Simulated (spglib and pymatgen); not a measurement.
**LuCuPbS$_{3}$ structure problem**

```cif
data_Cu4Lu4Pb4S12
_chemical_formula_sum 'Lu4 Cu4 Pb4 S12'
_space_group_name_H-M_alt 'Cmc21'
_space_group_IT_number 36
_space_group_name_Hall 'C 2c -2'
_cell_length_a 3.89841
_cell_length_b 12.99005
_cell_length_c 10.01731
_cell_angle_alpha 90.000
_cell_angle_beta 90.000
_cell_angle_gamma 90.000
loop_
_atom_site_label
_atom_site_type_symbol
_atom_site_symmetry_multiplicity
_atom_site_Wyckoff_symbol
_atom_site_fract_x
_atom_site_fract_y
_atom_site_fract_z
_atom_site_occupancy
Lu1 Lu 4 a 0.00000 0.00187 0.50094 1
Cu1 Cu 4 a 0.00000 0.46533 0.25030 1
Pb1 Pb 4 a 0.00000 0.74481 0.27929 1
S1 S 4 a 0.00000 0.07181 0.24976 1
S2 S 4 a 0.00000 0.36354 0.05998 1
S3 S 4 a 0.00000 0.36362 0.44063 1
```

### Question
List the strongest reflections for Mo Kα radiation (λ = 0.71073 Å).

### Answer
Simulated powder pattern, Mo Kα, λ = 0.71073 Å (kinematic, ideal powder, no thermal factors, no anomalous dispersion; the 30 strongest lines at most, above 1 %, up to 2θ = 45°):

```csv
2θ (°),d (Å),I/Imax (%),hkl
8.14,5.009,10,(002)
10.28,3.966,100,(022)
11.66,3.499,45,(111)
12.56,3.248,48,(040)
13.64,2.994,45,(112)
14.09,2.897,25,(130)
14.67,2.783,92,(131)
16.29,2.508,51,(132)
16.32,2.504,43,(004)
16.42,2.489,39,(113)
17.50,2.337,10,(024)
18.69,2.188,33,(133)
19.36,2.113,10,(151)
20.60,1.987,36,(062)
20.63,1.985,35,(152)
20.65,1.983,34,(044)
21.01,1.949,32,(200)
23.44,1.749,27,(222)
24.55,1.671,18,(240)
24.83,1.653,18,(171)
24.91,1.648,21,(135)
25.28,1.624,9.6,(080)
25.39,1.617,9.4,(026)
26.72,1.538,22,(204)
26.97,1.524,12,(116)
27.45,1.498,14,(173)
29.59,1.392,26,(262)
29.62,1.390,24,(244)
33.18,1.245,11,(226)+(330)
39.31,1.057,9.4,(2 10 2)
```

Coordinates from mp-1222325 of the Materials Project (computed, not measured). Analysis: spglib and pymatgen, 0.01 Å.
